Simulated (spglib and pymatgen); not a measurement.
Space group Pnma (No. 62); a = 7.023 Å, b = 4.368 Å, c = 7.001 Å, α = β = γ = 90.00°

```json
[
 {"atom": "Tb", "site": "4c", "symmetry": ".m.", "x": "0.4816", "y": "0.2500", "z": "0.3144"},
 {"atom": "Si", "site": "4c", "symmetry": ".m.", "x": "0.1931", "y": "0.7500", "z": "0.3929"},
 {"atom": "Ru", "site": "4c", "symmetry": ".m.", "x": "0.1508", "y": "0.2500", "z": "0.5682"}
]
```

Task: List the spots of the zero-order Laue zone for the beam along [011].

Result: one of each Friedel pair, out to 0.76 1/Å (kinematic intensities, thin crystal, no double diffraction; above 0.5 % of the strongest):

```json
[
 {"hkl": "0 1 -1", "g (1/Å)": "0.270", "d (Å)": "3.706", "I (%)": "13"},
 {"hkl": "200", "g (1/Å)": "0.285", "d (Å)": "3.512", "I (%)": "18"},
 {"hkl": "1 1 -1", "g (1/Å)": "0.305", "d (Å)": "3.277", "I (%)": "11"},
 {"hkl": "1 -1 1", "g (1/Å)": "0.305", "d (Å)": "3.277", "I (%)": "11"},
 {"hkl": "2 1 -1", "g (1/Å)": "0.392", "d (Å)": "2.549", "I (%)": "100"},
 {"hkl": "2 -1 1", "g (1/Å)": "0.392", "d (Å)": "2.549", "I (%)": "100"},
 {"hkl": "3 1 -1", "g (1/Å)": "0.505", "d (Å)": "1.979", "I (%)": "11"},
 {"hkl": "3 -1 1", "g (1/Å)": "0.505", "d (Å)": "1.979", "I (%)": "11"},
 {"hkl": "400", "g (1/Å)": "0.570", "d (Å)": "1.756", "I (%)": "3.6"},
 {"hkl": "2 2 -2", "g (1/Å)": "0.610", "d (Å)": "1.639", "I (%)": "27"},
 {"hkl": "2 -2 2", "g (1/Å)": "0.610", "d (Å)": "1.639", "I (%)": "27"},
 {"hkl": "4 1 -1", "g (1/Å)": "0.630", "d (Å)": "1.587", "I (%)": "36"},
 {"hkl": "4 -1 1", "g (1/Å)": "0.630", "d (Å)": "1.587", "I (%)": "36"},
 {"hkl": "5 1 -1", "g (1/Å)": "0.761", "d (Å)": "1.313", "I (%)": "4.3"},
 {"hkl": "5 -1 1", "g (1/Å)": "0.761", "d (Å)": "1.313", "I (%)": "4.3"}
]
```

The structure is the DFT-relaxed one (GGA, GGA+U or r2SCAN) of Materials Project entry mp-20645. By spglib and pymatgen, symprec 0.01 Å.
